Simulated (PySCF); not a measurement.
Gas-phase reaction: 2 CH₃GeH₃ + 4 CH = Ge₂H₆ + 2 C₃H₅ (allyl)

Method: PySCF energies plus ideal-gas RRHO corrections (1 bar). † marks an energy on the PBE0/def2-TZVP geometry and frequencies. Open shells (unrestricted): CH (multiplicity 2), C₃H₅ (allyl) (multiplicity 2); the rest are closed-shell singlets. Spin-orbit splitting is ignored; it lowers the true energy and changes the entropy of CH. Ge: all electrons, no relativistic terms. Warning, spin contamination: CH (PBE/def2-TZVP†, PBE0/def2-QZVP†, PBE0/def2-SVP†, LDA/def2-TZVP†).

PBE0/def2-SVP† gives ΔH°(298 K) = -2103 kJ.

Problem. What do LDA/def2-TZVP†, PBE/def2-TZVP†, PBE0/def2-QZVP† give?

Solution. LDA/def2-TZVP†: -2367 kJ; PBE/def2-TZVP†: -2099 kJ; PBE0/def2-QZVP†: -2054 kJ. For scale, ΔH°(298 K) is -2103 kJ at this level, -1976 kJ at ωB97M-V/def2-TZVP†, and runs from -2367 to -1968 kJ over the 13 levels computed.
